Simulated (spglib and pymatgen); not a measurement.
**LiFeP2O7 in P2₁**

Space group P2₁ (No. 4); a = 4.828 Å, b = 8.077 Å, c = 6.962 Å, α = γ = 90.00°, β = 109.46°

```tsv
atom	site	symmetry	x	y	z
Li	2a	1	0.1730	0.3608	0.6646
Fe	2a	1	0.2195	0.0021	0.7345
P	2a	1	0.2055	0.2870	0.0808
P	2a	1	0.5969	0.1818	0.4754
O	2a	1	0.3973	0.1550	0.2422
O	2a	1	0.9363	0.3269	0.1354
O	2a	1	0.1325	0.1994	0.8773
O	2a	1	0.1910	0.5375	0.4819
O	2a	1	0.7532	0.3470	0.4875
O	2a	1	0.3949	0.1828	0.6013
O	2a	1	0.3911	0.4398	0.0851
```

Task: Do the factor-group analysis of the Γ-point phonons.

Result: Point group 2, 22 atoms in the primitive cell, 66 modes. Γ = 33A + 33B. Acoustic: A + 2B. IR active: 32A + 31B. Raman active: 32A + 31B. Silent: none. (Labels as in phonopy's character tables, standard setting.)

Coordinates from mp-19294 of the Materials Project (computed, not measured). Worked out with spglib and pymatgen to 0.01 Å.
